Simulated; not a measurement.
One start relaxed at several levels (unnamed code in def2-TZVP with def2 ECPs; r2SCAN unrestricted, B3LYP (VWN5) unrestricted, PBE0 unrestricted): [In(Me)2(NH3)]+, multiplicity 1.

```xyz
13

In     0.0393     0.6174     0.1516
C      1.7515     1.2133    -1.1783
H      2.5989     0.4994    -0.9920
H      2.0250     2.2632    -0.8514
H      1.4540     1.1947    -2.1854
C     -1.6830     0.6196     1.6382
H     -2.2664    -0.2928     1.4814
H     -2.2738     1.4903     1.4349
H     -1.2501     0.6495     2.6374
N     -0.0562    -1.7802    -0.4812
H     -0.7531    -1.9513    -1.2256
H     -0.4088    -2.3684     0.2972
H      0.8224    -2.1548    -0.7268
```
Charge +1, spin multiplicity 1.

Bonds are judged by distance (1.2 times the sum of covalent radii, 1.32 for bridging hydrogen, 1.5 where pieces are held stiffly; atoms across a flat four-ring of two O, N, S or halogen bridges, and doubly bridged s-block atoms, are not joined).

| level | first stationary point | lowering from it (kcal/mol) | final structure | point group | C–In bonds (Å) | In–N bonds (Å) | C–H bonds (Å) | lowest mode (cm⁻¹) | rough cost (core-s, shared machine) |
|---|---|---|---|---|---|---|---|---|---|
| r2SCAN | very flat minimum (lowest mode 5 cm⁻¹; its symmetry is not resolved) | 0.0 | same bonds, T-shaped, trans C/C | C1 | 2.108 | 2.382 | 1.088 to 1.091 | 5 | 400 |
| B3LYP (VWN5) | very flat minimum (lowest mode 9i cm⁻¹; its symmetry is not resolved) | 0.0 | same bonds, T-shaped, trans C/C | C1 | 2.131 | 2.422 | 1.088 to 1.090 | 9i | 400 |
| PBE0 | very flat minimum (lowest mode 6 cm⁻¹; its symmetry is not resolved) | 0.0 | same bonds, T-shaped, trans C/C | C1 | [?] | [?] | [?] | 6 | 400 |

Estimate the withheld PBE0 entries.


- PBE0, C–In bonds (Å): 2.106
- PBE0, In–N bonds (Å): 2.380
- PBE0, C–H bonds (Å): 1.089 to 1.091

No other multiplicity that converged ends lower. At the end point <S²> = 0.00. Spin–orbit coupling is left out, which matters for heavy atoms.
